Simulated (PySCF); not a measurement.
Gas-phase reaction: 4 CH₂Cl ⇌ 4 Cl + C₄H₈ (isobutene)

Method: PySCF energies plus ideal-gas RRHO corrections (1 bar). † marks an energy on the PBE0/def2-TZVP geometry and frequencies; other levels use their own. MP2 freezes the core. 6-31G* has spherical d functions here. Open shells (unrestricted): CH₂Cl (multiplicity 2), Cl (multiplicity 2); the rest are closed-shell singlets. Spin-orbit splitting is ignored; it lowers the true energy and changes the entropy of Cl. B3LYP is the form with VWN-RPA correlation. CH₂Cl: computed as isolated molecules; such fragments, hydroxides, amides, oligomers or adducts are transient or little studied in the gas. MP2 isn't extrapolated to the basis-set limit. Warning, point group unlike the PBE0 one: CH₂Cl (B3LYP/6-31G*).

| level | ΔH°(298 K), kJ |
|---|---|
| B3LYP/6-31G* | -10 |
| B3LYP/def2-TZVP† | 32 |
| MP2/def2-SVP† | … |
| PBE/def2-SVP | … |
| r2SCAN/def2-TZVP† | 108 |

### Question
What belongs in the gaps?

### Answer

- MP2/def2-SVP†, ΔH°(298 K), kJ: -102
- PBE/def2-SVP, ΔH°(298 K), kJ: 57
